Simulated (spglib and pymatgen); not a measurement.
Space group Pnma (No. 62); a = 6.1516 Å, b = 7.3068 Å, c = 5.4768 Å, α = β = γ = 90.00°

```
atom  site  symmetry       x       y       z
----  ----  --------  ------  ------  ------
Cu      4b        -1  0.0000  0.0000  0.5000
Se      4c       .m.  0.0456  0.2500  0.0087
O       8d         1  0.2059  0.0676  0.9152
O       4c       .m.  0.0713  0.2500  0.3347
```

Q: Generate every atomic position in the conventional cell.

A: 20 atoms, in fractional coordinates:

```json
[
 {"atom": "Cu", "x": "0.0000", "y": "0.0000", "z": "0.5000"},
 {"atom": "Cu", "x": "0.0000", "y": "0.5000", "z": "0.5000"},
 {"atom": "Cu", "x": "0.5000", "y": "0.0000", "z": "0.0000"},
 {"atom": "Cu", "x": "0.5000", "y": "0.5000", "z": "0.0000"},
 {"atom": "Se", "x": "0.0456", "y": "0.2500", "z": "0.0087"},
 {"atom": "Se", "x": "0.4544", "y": "0.7500", "z": "0.5087"},
 {"atom": "Se", "x": "0.5456", "y": "0.2500", "z": "0.4913"},
 {"atom": "Se", "x": "0.9544", "y": "0.7500", "z": "0.9913"},
 {"atom": "O", "x": "0.2059", "y": "0.0676", "z": "0.9152"},
 {"atom": "O", "x": "0.2059", "y": "0.4324", "z": "0.9152"},
 {"atom": "O", "x": "0.2941", "y": "0.5676", "z": "0.4152"},
 {"atom": "O", "x": "0.2941", "y": "0.9324", "z": "0.4152"},
 {"atom": "O", "x": "0.7059", "y": "0.0676", "z": "0.5848"},
 {"atom": "O", "x": "0.7059", "y": "0.4324", "z": "0.5848"},
 {"atom": "O", "x": "0.7941", "y": "0.5676", "z": "0.0848"},
 {"atom": "O", "x": "0.7941", "y": "0.9324", "z": "0.0848"},
 {"atom": "O", "x": "0.0713", "y": "0.2500", "z": "0.3347"},
 {"atom": "O", "x": "0.4287", "y": "0.7500", "z": "0.8347"},
 {"atom": "O", "x": "0.5713", "y": "0.2500", "z": "0.1653"},
 {"atom": "O", "x": "0.9287", "y": "0.7500", "z": "0.6653"}
]
```

The structure is the DFT-relaxed one (GGA, GGA+U or r2SCAN) of Materials Project entry mp-22414. (spglib and pymatgen; tolerance 0.01 Å.)
